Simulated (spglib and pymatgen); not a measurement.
Simulated powder pattern, Fe Kα, λ = 1.93735 Å (kinematic, ideal powder, no thermal factors, no anomalous dispersion; the 14 strongest lines at most, above 1 %, up to 2θ = 90°):

```tsv
2θ (°)	I/Imax (%)
13.86	12
25.34	20
33.82	16
42.73	100
44.42	50
49.41	15
50.09	28
52.04	21
54.18	35
63.52	19
64.05	12
76.89	17
78.44	14
88.69	11
```

Which structure gives this pattern?
A. Sr(GeIr)2, I4/mmm (No. 139), a = b = 4.2043 Å, c = 10.8015 Å, α = β = γ = 90.00°
B. DySi3Ir, I4mm (No. 107), a = b = 4.1692 Å, c = 9.7771 Å, α = β = γ = 90.00°
C. DyGe2Ir, Immm (No. 71), a = 4.2542 Å, b = 8.8326 Å, c = 16.0515 Å, α = β = γ = 90.00°
D. DyInIr, P-62m (No. 189), a = b = 7.4381 Å, c = 3.9717 Å, α = β = 90.00°, γ = 120.00°

C, DyGe2Ir, Immm (No. 71), a = 4.2542 Å, b = 8.8326 Å, c = 16.0515 Å, α = β = γ = 90.00°

Other candidates: DySi3Ir, DFT-relaxed, Materials Project mp-1070146; Sr(GeIr)2, DFT-relaxed, Materials Project mp-978853; DyInIr, DFT-relaxed, Materials Project mp-22723.

Structure: Materials Project mp-1188410, relaxed with DFT. Worked out with spglib and pymatgen to 0.01 Å.
